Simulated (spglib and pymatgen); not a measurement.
Space group Pnma (No. 62); a = 7.359 Å, b = 4.600 Å, c = 8.025 Å, α = β = γ = 90.00°

```csv
atom,site,symmetry,x,y,z
Sm,4c,.m.,0.4884,0.2500,0.3037
Sn,4c,.m.,0.1778,0.7500,0.4162
Pt,4c,.m.,0.2126,0.2500,0.5903
```

Problem. List all atoms of the conventional cell.

Solution. 12 atoms, in fractional coordinates:

| atom | x | y | z |
|---|---|---|---|
| Sm | 0.0116 | 0.7500 | 0.8037 |
| Sm | 0.4884 | 0.2500 | 0.3037 |
| Sm | 0.5116 | 0.7500 | 0.6963 |
| Sm | 0.9884 | 0.2500 | 0.1963 |
| Sn | 0.1778 | 0.7500 | 0.4162 |
| Sn | 0.3222 | 0.2500 | 0.9162 |
| Sn | 0.6778 | 0.7500 | 0.0838 |
| Sn | 0.8222 | 0.2500 | 0.5838 |
| Pt | 0.2126 | 0.2500 | 0.5903 |
| Pt | 0.2874 | 0.7500 | 0.0903 |
| Pt | 0.7126 | 0.2500 | 0.9097 |
| Pt | 0.7874 | 0.7500 | 0.4097 |

Structure: Materials Project mp-21161, relaxed with DFT. By spglib and pymatgen, symprec 0.01 Å.
